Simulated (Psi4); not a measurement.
p-xylylene (C8H8), singlet, at a GFN2-xTB geometry. Base run: Psi4 with HF/STO-3G.

Psi4 was given this input:
```
memory 2 GB

molecule {
0 1
C    -2.78045275    0.04305073   -0.02230779
C    -1.43446936    0.02221040   -0.01150886
C    -0.69142123   -1.12919981    0.45459980
C     0.64875149   -1.14995017    0.46535211
C     1.43446936   -0.02221040    0.01150886
C     2.78045275   -0.04305073    0.02230779
C     0.69142123    1.12919981   -0.45459980
C    -0.64875149    1.14995017   -0.46535211
H    -3.36033028   -0.79828724    0.31628819
H    -3.32850064    0.90185278   -0.36995321
H    -1.26177444   -1.98121579    0.79752308
H     1.18688088   -2.01912919    0.81716883
H     3.36033028    0.79828724   -0.31628819
H     3.32850064   -0.90185278    0.36995321
H     1.26177444    1.98121579   -0.79752308
H    -1.18688088    2.01912919   -0.81716883
}

set {
  basis sto-3g
}

energy('scf')
print_variables()
```

Variants of this job, named by their change:

```json
[
 {"change": "base", "ΔE vs base (mEh)": "0.000", "SCF cycles": "7", "basis functions": "48"},
 {"change": "scf_type = out_of_core", "ΔE vs base (mEh)": "0.919", "SCF cycles": "7", "basis functions": "48"},
 {"change": "scf_type = pk", "ΔE vs base (mEh)": "0.919", "SCF cycles": "7", "basis functions": "48"},
 {"change": "guess = sadno", "ΔE vs base (mEh)": "0.000", "SCF cycles": "7", "basis functions": "48"},
 {"change": "guess = gwh", "ΔE vs base (mEh)": "0.000", "SCF cycles": "9", "basis functions": "48"},
 {"change": "e_convergence = 1e-10", "ΔE vs base (mEh)": "0.000", "SCF cycles": "9", "basis functions": "48"},
 {"change": "scf_type = direct", "ΔE vs base (mEh)": "0.919", "SCF cycles": "9", "basis functions": "48"},
 {"change": "puream = false", "ΔE vs base (mEh)": "0.003", "SCF cycles": "7", "basis functions": "48"},
 {"change": "d_convergence = 1e-4", "ΔE vs base (mEh)": "0.000", "SCF cycles": "6", "basis functions": "48"},
 {"change": "scf_type = disk_df", "ΔE vs base (mEh)": "0.000", "SCF cycles": "7", "basis functions": "48"},
 {"change": "guess = modhuckel", "ΔE vs base (mEh)": "0.000", "SCF cycles": "10", "basis functions": "48"},
 {"change": "basis_guess = sto-3g", "ΔE vs base (mEh)": "0.000", "SCF cycles": "1", "basis functions": "48"},
 {"change": "puream = true", "ΔE vs base (mEh)": "0.000", "SCF cycles": "7", "basis functions": "48"}
]
```
